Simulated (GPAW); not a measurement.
GPAW run on Al2Cu (I4/mcm, 6 atoms in the cell): relaxation of cell and atoms.

Method of the run: PBE, GPAW PAW datasets PBE (gpaw-data 1.0.1) (plane waves; GPAW 25.7.0).

```xyz
6
Lattice="-2.9338 2.9338 2.3408 2.9338 -2.9338 2.3408 2.9338 2.9338 -2.3408" Properties=species:S:1:pos:R:3 pbc="T T T"
Al     0.9307     2.0032     2.3408
Al     2.0032     0.9307     0.0000
Al     0.9307     3.8645     0.0000
Al     2.0032    -0.9307     2.3408
Cu     0.0000     0.0000     1.1704
Cu     0.0000     0.0000     3.5112
```

Reference input (self-consistent single point, DFT PBE, plane waves, GPAW PAW datasets PBE (gpaw-data 1.0.1)): mode = pw; ecut = 800 eV; xc = PBE; kpts = 7 7 7; mesh shift (steps) = 0 0 0; occupations.name = methfessel-paxton; occupations.width = 0.2 eV; occupations.order = 0; nbands = -10; symmetry.symmorphic = false; symmetry.tolerance = 0.0005; maxiter = 100. This run's input differs from it in these lines:

```diff
@@ -1,2 +1,4 @@
 from ase import Atoms
+from ase.filters import FrechetCellFilter
+from ase.optimize import BFGS
 from ase.units import GPa
@@ -21,2 +23,3 @@
             nbands=-10,
+            convergence={'density': 1e-05},
             symmetry={'symmorphic': False, 'tolerance': 0.0005},
@@ -26,2 +29,10 @@
 atoms.calc = calc
+
+target = FrechetCellFilter(atoms)
+
+opt = BFGS(target, logfile='-')
+converged = opt.run(fmax=0.05, steps=40)
+print('Relaxation converged:', converged)
+print('Cell:', atoms.cell.cellpar().round(4))
+print(atoms.get_scaled_positions().round(5))
```

The program printed (abridged):

```
     iter     time        total  log10-change:
                         energy   eigst   dens
iter:   1 --:--:--   -28.730055
iter:   2 --:--:--   -24.993270   -1.42  -0.95
iter:   3 --:--:--   -23.120070   -0.87  -1.08
iter:   4 --:--:--   -23.266874   -1.21  -1.26
iter:   5 --:--:--   -23.383453   -2.07  -1.45
iter:   6 --:--:--   -22.992337   -1.23  -1.68
iter:   7 --:--:--   -23.432826   -1.56  -1.91
iter:   8 --:--:--   -22.970301   -1.12  -1.63
iter:   9 --:--:--   -22.918135   -2.96  -2.16
iter:  10 --:--:--   -22.932464   -2.43  -2.57
iter:  11 --:--:--   -22.916496c  -3.32  -2.37
iter:  12 --:--:--   -22.914723   -4.11  -2.67
iter:  13 --:--:--   -22.915477c  -5.07  -2.78
iter:  14 --:--:--   -22.914289c  -3.75  -2.71
iter:  15 --:--:--   -22.914804c  -4.59  -2.94
iter:  16 --:--:--   -22.914192c  -4.42  -3.14
iter:  17 --:--:--   -22.914188c  -6.07  -3.82
iter:  18 --:--:--   -22.914215c  -5.84  -3.85
iter:  19 --:--:--   -22.914195c  -6.48  -3.95
iter:  20 --:--:--   -22.914192c  -7.57c -4.59
iter:  21 --:--:--   -22.914193c  -9.31c -4.80
iter:  22 --:--:--   -22.914194c  -9.07c -4.83
iter:  23 --:--:--   -22.914191c  -7.72c -4.88
iter:  24 --:--:--   -22.914193c  -8.29c -4.66
iter:  25 --:--:--   -22.914193c  -8.55c -5.09c
Converged after 25 iterations.

Dipole moment: (-0.000000, -0.000000, 0.000000) |e|*Ang

Energy contributions relative to reference atoms: (reference = -116456.596742)

Kinetic:         +1.926543
Potential:       +3.871249
External:        +0.000000
XC:             -28.907544
Entropy (-ST):   -0.029725
Local:           +0.210422
SIC:             +0.000000
--------------------------
Free energy:    -22.929056
Extrapolated:   -22.914193

Showing only first 2 kpts
 Kpt  Band  Eigenvalues  Occupancy
  0    15      7.25435    2.00000
  0    16      7.25435    2.00000
  0    17      7.68335    2.00000
  0    18      8.57280    1.63549

  1    15      7.04308    2.00000
  1    16      7.48655    2.00000
  1    17      8.01268    2.00000
  1    18      9.21173    0.00030

Fermi level: 8.70104

No gap
   [... lines left out ...]
Atomic positions and initial magnetic moments
Free energy:    -22.988089
Fermi level: 8.60131
No gap
site-packages/gpaw/utilities/gpts.py:44: UserWarning: Initial realspace grid (36,36,35) inconsistent with symmetries.
site-packages/gpaw/utilities/gpts.py:71: UserWarning: Using symmetrized grid: (36,36,36).
  warnings.warn('Using symmetrized grid: ({},{},{}).\n'.format(*N_c))
Atomic positions and initial magnetic moments
Free energy:    -23.301769
Fermi level: 7.64278
   [... lines left out ...]
  5 Cu    0.00000    0.00000   -0.00000

BFGS:    6 --:--:--      -23.314996        0.033216
Relaxation converged: True
Cell: [  4.9391   4.9391   4.9391 104.166  104.166  120.6995]
[[0.84232 0.65768 0.5    ]
 [0.15768 0.34232 0.5    ]
 [0.65768 0.15768 0.81537]
 [0.34232 0.84232 0.18463]
 [0.25    0.25    0.     ]
 [0.75    0.75    0.     ]]
Energy (eV): -23.301506
Stress (GPa, Voigt): [ 0.3546  0.3546  0.0311  0.     -0.     -0.    ]
```

The run converged. GPAW prints stress with tension positive.  The full log also holds: “site-packages/gpaw/utilities/gpts.py:44: UserWarning: Initial realspace grid (36,36,35) inconsistent with symmetries.”. The full log also holds: “site-packages/gpaw/utilities/gpts.py:71: UserWarning: Using symmetrized grid: (36,36,36).”.

Summary of the result:
| Property | Value |
|---|---|
| Free energy E − TS (from the program's reference atoms) | -23.3150 eV |
| Fermi level (on the code's own zero) | 7.46 eV |
| Pressure | -0.25 GPa |
| Largest force (vector length) | 0.019 eV/Å |
| Final cell | a = 4.9391 Å, b = 4.9391 Å, c = 4.9391 Å, α = 104.17°, β = 104.17°, γ = 120.70° |
| Final volume per atom | 15.01 Å³ |
| Relaxation steps | 6 |

The starting cell comes from a database of computed structures (which also holds hypothetical and non-ambient phases and stackings), without a prior relaxation at this level. Its lattice was rescaled by a random factor within 2.5 % of one. Spin polarisation is off. The relaxation keeps the symmetry of its start, so its end need not be a minimum.

Cost on one core of a shared machine: roughly 10 min.
